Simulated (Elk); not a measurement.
## Input and output of a self-consistent single point for TiO (P1, 2 atoms in the cell) (Elk)

Computed with PBEsol, all-electron FP-LAPW, Elk's shipped species files, APW+lo basis with extra local orbitals run with Elk.

Input as run:

```
tasks
  0

xctype
  22

rgkmax
  8.0

gmaxvr
  16.0

nxlo
  2

lorbcnd
  .true.

lmaxi
  2

stype
  3

swidth
  0.00367493

avec
    5.3104328223   -0.0000000130    0.0000000000
   -2.6552163999    4.5989697357    0.0000000000
    0.0000000000    0.0000000000    5.3363031170

atoms
  2   : nspecies
  'Ti.in'   : spfname
  1   : natoms; atposl, bfcmt below
  0.6744900000  0.3418460000  -0.0074630000    0.0 0.0 0.0
  'O.in'   : spfname
  1   : natoms; atposl, bfcmt below
  -0.0078230000  -0.0085130000  0.5074630000    0.0 0.0 0.0

ngridk
  11 11 10
```

Output, abridged:

```
│ Elk code version 10.2.4 │

All units are atomic (Hartree, Bohr, etc.)

│ Ground-state run starting from atomic densities │

Lattice vectors :
   5.310432822     -0.1300000000E-07   0.000000000
  -2.655216400       4.598969736       0.000000000
   0.000000000       0.000000000       5.336303117

Unit cell volume      :    130.3259685
Brillouin zone volume :    1.903306120

Muffin-tin inner radius fraction :   0.1000000000E-01

Nuclei treated as point charges

Species :    1 (Ti)
 parameters loaded from : Ti.in
 name : titanium
 nuclear charge    :   -22.00000000
 electronic charge :    22.00000000
 atomic mass :    87256.20310
 muffin-tin radius :    2.230415499
 number of radial points in muffin-tin :    497
 atomic positions (lattice), magnetic fields (Cartesian) :
   1 :   0.00000000  0.00000000  0.00000000    0.00000000  0.00000000  0.00000000

Species :    2 (O)
 parameters loaded from : O.in
 name : oxygen
 nuclear charge    :   -8.000000000
 electronic charge :    8.000000000
 atomic mass :    29165.12202
 muffin-tin radius :    1.672811624
 number of radial points in muffin-tin :    297
 atomic positions (lattice), magnetic fields (Cartesian) :
   1 :   0.31768700  0.64964100  0.51492600    0.00000000  0.00000000  0.00000000

Total number of atoms per unit cell :    2

Spin treatment :
 spin-unpolarised

Number of Bravais lattice symmetries :   24
Number of crystal symmetries         :    1
Crystal has no inversion symmetry
Complex Hermitian eigensolver will be used

k-point grid :     11    11    10
k-point offset :    0.000000000       0.000000000       0.000000000
k-point set is reduced with full crystal symmetry group
Total number of k-points :     1210

Muffin-tin radius times maximum |G+k| :    8.000000000
 using average radius
Maximum |G+k| for APW functions       :    4.099172171
Maximum (1/2)|G+k|²                   :    8.401606245
Maximum |G| for potential and density :    16.00000000
 potential will be trimmed for |G| > 2 gkmax
Constant for pseudocharge density :    9
Radial integration step length :    4

G-vector grid sizes :     28    28    28
Number of G-vectors :     8997

Maximum angular momentum used for
 APW functions                      :    8
 outer part of muffin-tin           :    6
 inner part of muffin-tin           :    2

Total nuclear charge    :   -30.00000000
Total core charge       :    12.00000000
Total valence charge    :    18.00000000
Total excess charge     :    0.000000000
Total electronic charge :    30.00000000

Effective Wigner radius, rₛ :    1.012217168

Number of empty states         :    8
Total number of valence states :   17
Total number of core states    :   12

Conduction state local-orbitals added automatically
Total number of local-orbitals :  144

Exchange-correlation functional :     22     0     0
 PBEsol, Phys. Rev. Lett. 100, 136406 (2008)
 gradient requirement :    1
 generalised gradient approximation (GGA)

Smearing type :    3
 Fermi-Dirac
Smearing width :   0.3674930000E-02
Effective electronic temperature (K) :    1160.451112

Mixing type :    3
 Broyden mixing, J. Phys. A: Math. Gen. 17, L317 (1984)

Kohn-Sham potential initialised from atomic data

│ Self-consistent loop started │
│ Loop number : 1 │
 total energy                :     -930.098385499
│ Loop number : 2 │
 total energy                :     -930.122277202
RMS change in Kohn-Sham potential (target) :    1.443060650     (  0.1000000000E-05)
Absolute change in total energy (target)   :   0.2389170238E-01 (  0.1000000000E-03)
│ Loop number : 3 │
 total energy                :     -929.894344501
RMS change in Kohn-Sham potential (target) :    1.348823487     (  0.1000000000E-05)
Absolute change in total energy (target)   :   0.2219597755     (  0.1000000000E-03)
│ Loop number : 4 │
 total energy                :     -928.946672104
RMS change in Kohn-Sham potential (target) :   0.6714773397     (  0.1000000000E-05)
Absolute change in total energy (target)   :    1.003162340     (  0.1000000000E-03)
│ Loop number : 5 │
 total energy                :     -928.432474587
RMS change in Kohn-Sham potential (target) :   0.2456028432     (  0.1000000000E-05)
Absolute change in total energy (target)   :   0.7649881023     (  0.1000000000E-03)
│ Loop number : 6 │
 total energy                :     -928.155350107
RMS change in Kohn-Sham potential (target) :   0.9636248222E-01 (  0.1000000000E-05)
Absolute change in total energy (target)   :   0.4683715058     (  0.1000000000E-03)
│ Loop number : 7 │
 total energy                :     -928.044941745
RMS change in Kohn-Sham potential (target) :   0.2945848021E-01 (  0.1000000000E-05)
Absolute change in total energy (target)   :   0.2275012379     (  0.1000000000E-03)
│ Loop number : 8 │
 total energy                :     -928.032943444
RMS change in Kohn-Sham potential (target) :   0.6495057944E-02 (  0.1000000000E-05)
Absolute change in total energy (target)   :   0.6887361066E-01 (  0.1000000000E-03)
│ Loop number : 9 │
 total energy                :     -928.048266144
RMS change in Kohn-Sham potential (target) :   0.9193928535E-03 (  0.1000000000E-05)
Absolute change in total energy (target)   :   0.1895702609E-02 (  0.1000000000E-03)
│ Loop number : 10 │
 total energy                :     -928.043915681
RMS change in Kohn-Sham potential (target) :   0.5353016330E-03 (  0.1000000000E-05)
Absolute change in total energy (target)   :   0.4824388609E-02 (  0.1000000000E-03)
│ Loop number : 11 │
 total energy                :     -928.045191823
RMS change in Kohn-Sham potential (target) :   0.1478780674E-03 (  0.1000000000E-05)
Absolute change in total energy (target)   :   0.7004469671E-04 (  0.1000000000E-03)
│ Loop number : 12 │
 total energy                :     -928.044453153
RMS change in Kohn-Sham potential (target) :   0.3447337439E-04 (  0.1000000000E-05)
Absolute change in total energy (target)   :   0.7211589391E-03 (  0.1000000000E-03)
│ Loop number : 13 │
 total energy                :     -928.044242112
RMS change in Kohn-Sham potential (target) :   0.4295154916E-05 (  0.1000000000E-05)
Absolute change in total energy (target)   :   0.3913311305E-03 (  0.1000000000E-03)
│ Loop number : 14 │
 total energy                :     -928.044226639
RMS change in Kohn-Sham potential (target) :   0.2410692346E-05 (  0.1000000000E-05)
Absolute change in total energy (target)   :   0.1133052521E-03 (  0.1000000000E-03)
│ Loop number : 15 │
 total energy                :     -928.044239437
RMS change in Kohn-Sham potential (target) :   0.4521616861E-06 (  0.1000000000E-05)
Absolute change in total energy (target)   :   0.1552835295E-04 (  0.1000000000E-03)
Convergence targets achieved

│ Loop number : 16 │

Energies :
 Fermi                       :     0.444041231377
 sum of eigenvalues          :     -531.565051303
 electron kinetic            :      935.668110617
 core electron kinetic       :      850.098424147
 Coulomb                     :     -1814.07786466
 Coulomb potential           :     -1402.39486488
 nuclear-nuclear             :     -144.724455342
 electron-nuclear            :     -1936.31195375
 Hartree                     :      266.958544433
 Madelung                    :     -1112.88043221
 xc potential                :     -64.8382970390
 exchange                    :     -48.2152740984
 correlation                 :     -1.41907238668
 electron entropic           :    -0.142454665513E-03
 total energy                :     -928.044242978

Density of states at Fermi energy :    2.345873479
 (states/Hartree/unit cell)

Estimated indirect band gap :   0.1297006259E-01
 from k-point    701 to k-point    606
Estimated direct band gap   :   0.2074742529E-01
 at k-point    627

Charges :
 core                        :    12.00000000
 valence                     :    18.00000000
 interstitial                :    2.415195669
 muffin-tins (core leakage)
  species :    1 (Ti)
   atom    1                 :    20.18039053     (  0.4050228597E-08)
  species :    2 (O)
   atom    1                 :    7.404413797     (  0.4400200337E-07)
 total in muffin-tins        :    27.58480433
 total calculated charge     :    30.01156715
 total charge                :    30.00000000
 error                       :   0.1156714856E-01

│ Self-consistent loop stopped │
```

The run converged in 16 iterations. The count includes the last loop, which Elk runs after its targets are met.

The starting cell comes from a database of computed structures (which also holds hypothetical and non-ambient phases and stackings), without a prior relaxation at this level. Its atoms were displaced at random from the sites of space group no. 187. Spin polarisation is off, so a magnetic state, if there is one, cannot be reached. Values depend on the basis (sphere radii, cutoffs, local orbitals), which need not be converged. The log's line on a gap gives a spacing of levels on this mesh, which the program prints for metals too.

Cost on one core of a shared machine: roughly 6 min.
